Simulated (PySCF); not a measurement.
Computed IR spectrum (relative IR intensity) of a molecule FH5O2Si2. Geometry: PBE-D3(BJ)/def2-SVP. Other conformers were not sampled. Calculation: PBE-D3(BJ)/def2-SVP run with PySCF. Frequencies are harmonic and unscaled.

Lines under 2 % of the strongest are left out, and lines within 2 cm⁻¹ are merged.

```csv
ν (cm⁻¹),relative intensity
178,15
303,17
311,9.8
376,12
597,6.0
699,14
714,12
752,9.4
801,13
847,91
872,26
913,19
917,13
951,42
961,88
1057,100
2169,19
2174,34
2195,30
2284,25
3768,21
```

### Question
Which molecule gave these data?
(A) O[Si](O)(F)[SiH3]
(B) O[SiH](O)[SiH2]F
(C) O[Si@@H](F)O[SiH3]
(D) O[SiH2]O[SiH2]F

### Answer
C, O[Si@@H](F)O[SiH3]
